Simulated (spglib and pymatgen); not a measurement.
## PrO in Fm-3m

```cif
data_O4Pr4
_chemical_formula_sum 'Pr4 O4'
_space_group_name_H-M_alt 'Fm-3m'
_space_group_IT_number 225
_space_group_name_Hall '-F 4 2 3'
_cell_length_a 5.07873
_cell_length_b 5.07873
_cell_length_c 5.07873
_cell_angle_alpha 90.000
_cell_angle_beta 90.000
_cell_angle_gamma 90.000
loop_
_atom_site_label
_atom_site_type_symbol
_atom_site_symmetry_multiplicity
_atom_site_Wyckoff_symbol
_atom_site_fract_x
_atom_site_fract_y
_atom_site_fract_z
_atom_site_occupancy
Pr1 Pr 4 a 0.00000 0.00000 0.00000 1
O1 O 4 b 0.50000 0.50000 0.50000 1
```

### Question
What layers does a cut along (110) meet, and what is the surface unit cell?

### Answer
Surface mesh 3.591 Å × 5.079 Å, angle 90.0°, area 18.24 Å². The stacking repeats (up to a lateral shift) every 1.796 Å. Layers (atoms within 0.1 Å grouped), per mesh:

| layer | height (Å) | atoms | gap to next (Å) |
|---|---|---|---|
| 1 | 0.00 | O Pr | 1.80 |

Structure: Materials Project mp-11344, relaxed with DFT. Worked out with spglib and pymatgen to 0.01 Å.
